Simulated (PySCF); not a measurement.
Gas-phase reaction: 4 CH₄ = C₄H₁₀ (n-butane) + 3 H₂

Computed with PySCF and rigid-rotor harmonic-oscillator thermochemistry at 1 bar. 'Table' is the NASA 1993 thermochemical table (part measured, part estimated). † marks an energy on the PBE0/def2-TZVP geometry and frequencies; other levels use their own. MP2 freezes the core. All species are closed-shell singlets. MP2 isn't extrapolated to the basis-set limit.

```
level            ΔH°(298 K), kJ
---------------  --------------
table                     172.6
BLYP/def2-TZVP†             ___
HF/def2-TZVP†               ___
MP2/def2-SVP†               ___
PBE/def2-SVP              169.3
PBE/def2-TZVP†            177.2
PBE0/def2-SVP†            179.3
```

Question: What belongs in the gaps?

Answer: 
- BLYP/def2-TZVP†, ΔH°(298 K), kJ: 197.0
- HF/def2-TZVP†, ΔH°(298 K), kJ: 218.1
- MP2/def2-SVP†, ΔH°(298 K), kJ: 166.8
